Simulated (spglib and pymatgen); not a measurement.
Nd₂NiGe₆ in Amm2

Space group Amm2 (No. 38); a = 4.1259 Å, b = 4.0752 Å, c = 21.8921 Å, α = 90.00°, β = 90.00°, γ = 90.00°

| atom | site | symmetry | x | y | z |
|---|---|---|---|---|---|
| Nd | 2b | mm2 | 0.5000 | 0.5000 | 0.2786 |
| Nd | 2b | mm2 | 0.5000 | 0.5000 | 0.6131 |
| Ni | 2a | mm2 | 0.0000 | 0.0000 | 0.5535 |
| Ge | 2b | mm2 | 0.5000 | 0.5000 | 0.9998 |
| Ge | 2b | mm2 | 0.5000 | 0.5000 | 0.8862 |
| Ge | 2a | mm2 | 0.0000 | 0.0000 | 0.9991 |
| Ge | 2a | mm2 | 0.0000 | 0.0000 | 0.8847 |
| Ge | 2a | mm2 | 0.0000 | 0.0000 | 0.6606 |
| Ge | 2a | mm2 | 0.0000 | 0.0000 | 0.2314 |

The cell is strained by +3 % along [111]; perpendicular directions and fractional coordinates are kept.

### Question
Give the symmetry of the changed crystal and its independent sites.

### Answer
Triclinic, point group 1 (order 1, from 4), Pearson symbol aP9. Geometry alone; nothing is said of energy. Sites in one of the equivalent settings:

Space group P1 (No. 1); a = 4.0792 Å, b = 4.1301 Å, c = 11.4158 Å, α = 90.57°, β = 99.70°, γ = 90.11°

```csv
atom,site,symmetry,x,y,z
Nd,1a,1,0.7786,0.5000,0.5572
Nd,1a,1,0.1131,0.5000,0.2262
Ni,1a,1,0.5535,0.0000,0.1070
Ge,1a,1,0.4998,0.5000,0.9996
Ge,1a,1,0.3862,0.5000,0.7724
Ge,1a,1,0.9991,0.0000,0.9982
Ge,1a,1,0.8847,0.0000,0.7694
Ge,1a,1,0.6606,0.0000,0.3212
Ge,1a,1,0.2314,0.0000,0.4628
```

Coordinates from mp-1205918 of the Materials Project (computed, not measured). (spglib and pymatgen; tolerance 0.01 Å.)
